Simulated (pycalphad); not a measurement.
CALPHAD calculation (pycalphad, COST 507 light-alloy database (1999)), 1 atm. No gas phase is included, though pure Al would boil below 2777 °C. These are 1990s assessments: newer ones move some temperatures and phases. Diffusion is slow at the low end, where real alloys seldom reach equilibrium.

### Question
How does the equilibrium phase assembly of Al-41Ta (at.%) change on cooling from 2777 °C to 227 °C?

### Answer
| T (°C) | phases above | phases below |
|---|---|---|
| 1561.4 | liquid | AL3TA2_H + liquid |
| 1546.6 | AL3TA2_H + liquid | AL3TA2_H + SIGMA |
| 1225.0 | AL3TA2_H + SIGMA | AL3TA2_L + SIGMA |
Changes were sought between steps of 75 K, so a narrower field can be missed.

Database names, with the compositions (at.%) that they take in these runs: AL3TA2_H: Al 60 Ta 40; SIGMA: Ta 57-61 Al 39-43; AL3TA2_L: Al 60 Ta 40.
